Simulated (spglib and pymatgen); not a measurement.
# CsI₄ in P2₁/c

```cif
data_Cs4I16
_chemical_formula_sum 'Cs4 I16'
_space_group_name_H-M_alt 'P21/c'
_space_group_IT_number 14
_space_group_name_Hall '-P 2ybc'
_cell_length_a 10.36925
_cell_length_b 9.05579
_cell_length_c 11.44078
_cell_angle_alpha 90.000
_cell_angle_beta 113.895
_cell_angle_gamma 90.000
loop_
_space_group_symop_operation_xyz
  'x, y, z'
  '-x, -y, -z'
  '-x, y+1/2, -z+1/2'
  'x, -y+1/2, z+1/2'
loop_
_atom_site_label
_atom_site_type_symbol
_atom_site_symmetry_multiplicity
_atom_site_Wyckoff_symbol
_atom_site_fract_x
_atom_site_fract_y
_atom_site_fract_z
_atom_site_occupancy
Cs1 Cs 4 e 0.27382 0.12555 0.19116 1
I1 I 4 e 0.32975 0.52386 0.04608 1
I2 I 4 e 0.45249 0.85650 0.00823 1
I3 I 4 e 0.12185 0.70791 0.10769 1
I4 I 4 e 0.05855 0.39778 0.32329 1
```

**Question.** Do the factor-group analysis of the Γ-point phonons.

**Answer.** Point group 2/m, 20 atoms in the primitive cell, 60 modes. Γ = 15Ag + 15Bg + 15Au + 15Bu. Acoustic: Au + 2Bu. IR active: 14Au + 13Bu. Raman active: 15Ag + 15Bg. Silent: none. (Labels as in phonopy's character tables, standard setting.)

Structure: Materials Project mp-571011, relaxed with DFT. (spglib and pymatgen; tolerance 0.01 Å.)
